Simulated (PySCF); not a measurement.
Gas-phase reaction: 2 SnF3 + 2 SF2 → 2 SnS + 5 F2

Energies from PySCF, thermal terms from the rigid-rotor harmonic-oscillator model, ideal gas at 1 bar. † marks an energy on the PBE0/def2-TZVP geometry and frequencies. CCSD(T) freezes the core. Open shells (unrestricted): SnF3 (multiplicity 2); the rest are closed-shell singlets. Sn: scalar-relativistic def2 core potential, no spin-orbit coupling. SnF3: computed as isolated molecules; such fragments, hydroxides, amides, oligomers or adducts are transient or little studied in the gas. CCSD(T) isn't extrapolated to the basis-set limit; its ΔH°(298 K) is 1962.2 kJ in def2-SVP and 2141.5 kJ in def2-TZVPP. The harmonic model lacks anharmonicity and excited electronic states, which grow with temperature; levels with a mode under 35 cm⁻¹ are left out. Warning, large T1 diagnostic: SnS (CCSD(T)/def2-TZVPP†).

ΔH° and ΔS° at 298 K: BLYP/def2-TZVP† 2090 kJ, 349 J/K; CCSD(T)/def2-TZVPP† 2142 kJ, 349 J/K; PBE0/def2-QZVP† 2246 kJ, 349 J/K; PBE0/def2-SVP† 2014 kJ, 349 J/K; ωB97M-V/def2-TZVP† 2257 kJ, 349 J/K; ωB97X-V/def2-TZVP† 2265 kJ, 349 J/K.

Q: With the heat capacities included, give log10 K (1 bar) at 600, 800, 1000, 1200, 1600 K from BLYP/def2-TZVP†, CCSD(T)/def2-TZVPP†, PBE0/def2-QZVP†, PBE0/def2-SVP†, ωB97M-V/def2-TZVP†, ωB97X-V/def2-TZVP†.

A: 
| T (K) | BLYP/def2-TZVP† | CCSD(T)/def2-TZVPP† | PBE0/def2-QZVP† | PBE0/def2-SVP† | ωB97M-V/def2-TZVP† | ωB97X-V/def2-TZVP† |
|---|---|---|---|---|---|---|
| 600 | -163.8 | -168.3 | -177.4 | -157.3 | -178.4 | -179.1 |
| 800 | -118.5 | -121.9 | -128.7 | -113.6 | -129.4 | -130.0 |
| 1000 | -91.4 | -94.1 | -99.5 | -87.4 | -100.1 | -100.5 |
| 1200 | -73.3 | -75.6 | -80.1 | -70.0 | -80.6 | -81.0 |
| 1600 | -50.8 | -52.5 | -55.9 | -48.3 | -56.3 | -56.5 |
